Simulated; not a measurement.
Worked example: self-consistent single point of Li2CdSiS4 (P1, 8 atoms in the cell) in the unnamed code.

Method: RPBE, default PAW files made with PBE (plane waves; the unnamed code).

```
Li2CdSiS4
1.0
   -2.70633     2.70633     5.42113
    2.70633    -2.70633     5.42113
    2.70633     2.70633    -5.42113
Li Cd Si S
2 1 1 4
Direct
  0.00446   0.00398   0.00590
  0.75086   0.25432   0.50770
  0.25903   0.74863   0.50248
  0.49731   0.49123   0.98715
  0.63304   0.62842   0.51926
  0.10926   0.11676   0.48650
  0.37080   0.88612   0.00152
  0.87524   0.37054   0.98949
```

Reference input (self-consistent single point, DFT, revPBE, plane waves, default PAW files made with PBE): kpoints.mp_grid.grid = 6 6 7; hamiltonian.xc = revpbe; hamiltonian.pseudopotentials = {kind: paw} (the program's default PAW files); scf.occupations.method = cold; scf.occupations.width = 0.272 eV. This run's input differs from it in these lines:

Input for the unnamed code:
```diff
@@ -18,3 +18,3 @@
 hamiltonian:
-  xc: revpbe
+  xc: rpbe
   pseudopotentials: { kind: paw }
```

The program printed (abridged):

```
SCF iter   1: F=—  HF=-12939.998186 eV  |F-HF|=—  |Δ(HF+E_count)|=         —  Δρ=3.33e-3  dr2=2.06e-2  ethr=1.77e-3  ⟨swp⟩=7.3  Hψ=20187  notcnv=0
all-band conjugate gradients solve this SCF's bands
preconditioner: auto → Resta (q_TF=auto, 2.279 Å⁻¹)
SCF iter   2: F=—  HF=-12939.997532 eV  |F-HF|=—  |Δ(HF+E_count)|=   6.53e-4  S|Δr|=   4.34e-6  Δρ=1.42e-3  dr2=2.81e-3  ethr=3.81e-5  ⟨swp⟩=2.9  Hψ=9867  notcnv=0
   [... lines left out ...]
SCF iter   5: F=—  HF=-12939.998693 eV  |F-HF|=—  |Δ(HF+E_count)|=   1.25e-4  S|Δr|=   1.18e-7  Δρ=5.19e-5  dr2=5.25e-6  ethr=7.28e-8  ⟨swp⟩=2.0  Hψ=6764  notcnv=0
SCF iter   6: F=—  HF=-12939.998706 eV  |F-HF|=—  |Δ(HF+E_count)|=   1.24e-5  S|Δr|=   9.23e-8  Δρ=1.66e-5  dr2=5.12e-7  ethr=9.71e-9  ⟨swp⟩=2.0  Hψ=6764  notcnv=0
SCF iter   7: F=-12939.998708 eV  HF=-12939.998708 eV  |F-HF|=7.72e-8  |Δ(HF+E_count)|=   2.52e-6  S|Δr|=   1.67e-8  Δρ=3.55e-6  dr2=2.81e-8  ethr=1.85e-10  ⟨swp⟩=10.9  Hψ=22247  notcnv=0
SCF 1 converged in 7 iterations: F = -12939.998708 eV  dr2 = 2.81e-8
Stability not checked (fill_not_monotonic)
Free energy (F): -12939.998708 eV
F+E_penalty+E_count: -12939.998714 eV  (lagrangian_ev)
Internal energy: -12939.998709 eV  (E = F + TS)
E sigma→0 (E₀):  -12939.998709 eV
Entropy (-TS):   0.000000 eV (0.000 meV/atom)
Fermi energy:    5.798162 eV
--- Forces (eV/Å), atoms counted from 1 ---
  atom   1  Li     0.00264928    -0.09424827    -0.04540771
  atom   2  Li    -0.15925803    -0.16908223     0.04368884
  atom   3  Cd     0.13974911    -0.49459237    -0.38782223
   [... lines left out ...]
  atom   8  S      0.67472171    -2.00509037    -2.25588452
--- Stress (GPa, compression-positive) ---
        4.685098      -0.821611      -1.155926
       -0.821612       4.767286       0.104986
       -1.155926       0.104986       3.864495
  P = ⅓ Tr σ = 4.4390 GPa (44.390 kbar)
  The stress holds the Pulay correction. Without it, at fixed plane waves, as pw.x and ABINIT print it: P = 4.4206 GPa
```

The run converged in 7 iterations. Against the reference run the pressure goes from 3.97 to 4.44 GPa, the largest force goes from 3.812 to 3.844 eV/Å and the gap on the mesh goes from 1.688 to 1.707 eV.

The starting cell was generated: these elements placed on a structure prototype, without a prior relaxation; it need not be a known phase or ordering of this composition. Its atoms were displaced at random. With a pressure of about 4 GPa the cell is away from its equilibrium volume at this level. Forces in this geometry exceed 1 eV/Å. The unnamed code's pressure includes its estimate of the finite-basis (Pulay) stress.

Cost on one core of a shared machine: roughly 90 s.
